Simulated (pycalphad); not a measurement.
**Phase fractions of Zn-42Cu (at.%)**

Source of the numbers: pycalphad with the COST 507 light-alloy database (1999); pressure 1 atm. The data set is of 1999 and partly superseded. Amounts are mole fractions of atoms.

| T (K) | CUZN_GAMMA | ordered bcc (B2) |
|---|---|---|
| 570 | 1.000 | - |
| 550 | … | … |
| 530 | 0.938 | 0.062 |
| 510 | 0.892 | 0.108 |
| 490 | 0.848 | 0.152 |
| 470 | 0.809 | 0.191 |
| 450 | … | … |
| 430 | 0.743 | 0.257 |
| 410 | 0.718 | 0.282 |
| 390 | 0.697 | 0.303 |
| 370 | 0.681 | 0.319 |
| 350 | 0.670 | 0.330 |
| 330 | 0.662 | 0.338 |
| 310 | 0.656 | 0.344 |

Task: Fill in the missing entries.

Result: 
- 550, CUZN_GAMMA: 0.986
- 550, ordered bcc (B2): 0.014
- 450, CUZN_GAMMA: 0.773
- 450, ordered bcc (B2): 0.227

Database names, with the compositions (at.%) that they take in these runs: CUZN_GAMMA: Zn 58-61 Cu 39-42.
